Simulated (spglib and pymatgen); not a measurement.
Space group R-3m, hexagonal axes (No. 166); a = b = 6.516 Å, c = 6.291 Å, α = β = 90.00°, γ = 120.00°

```json
[
 {"atom": "La", "site": "3b", "symmetry": "-3m", "x": "0.0000", "y": "0.0000", "z": "0.5000"},
 {"atom": "Al", "site": "3a", "symmetry": "-3m", "x": "0.0000", "y": "0.0000", "z": "0.0000"},
 {"atom": "H", "site": "18h", "symmetry": ".m", "x": "0.1173", "y": "0.2346", "z": "0.1745"}
]
```

### Question
What layers does a cut along (012) meet, and what is the surface unit cell?

### Answer
Surface mesh 4.307 Å × 6.516 Å, angle 90.0°, area 28.06 Å². The stacking repeats (up to a lateral shift) every 2.748 Å. Layers (atoms within 0.1 Å grouped), per mesh:

| layer | height (Å) | atoms | gap to next (Å) |
|---|---|---|---|
| 1 | 0.00 | H2 | 0.51 |
| 2 | 0.51 | H | 0.46 |
| 3 | 0.97 | H | 0.51 |
| 4 | 1.47 | H2 | 0.64 |
| 5 | 2.11 | Al La | 0.64 |

Coordinates from mp-1079283 of the Materials Project (computed, not measured). Analysis: spglib and pymatgen, 0.01 Å.
